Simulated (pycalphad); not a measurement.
Source of the numbers: pycalphad with the COST 507 light-alloy database (1999); pressure 1 atm. No gas phase is included, though pure Mg would boil below 1650 K. The database dates from 1999; later assessments differ in places, in temperatures and in the compounds included. The system is extrapolated from its subsystems; higher-order compounds may be missing. Kinetics are ignored, which matters at the lower temperatures.

## Mg-3.13Mn-0.25Al-3.6Cr (at.%): equilibrium cooling sequence

```tsv
T (K)	phases above	phases below
1012.3	bcc + liquid	bcc + CR3MN5 + liquid
923.2	bcc + CR3MN5 + liquid	bcc + CR3MN5 + hcp
```

Changes were sought between steps of 25 K, so a narrower field can be missed. At the top of the range, 1650 K, the alloy is not yet fully liquid: it holds liquid + bcc.

Database names, with the compositions (at.%) that they take in these runs: CR3MN5: Mn 62 Cr 38.
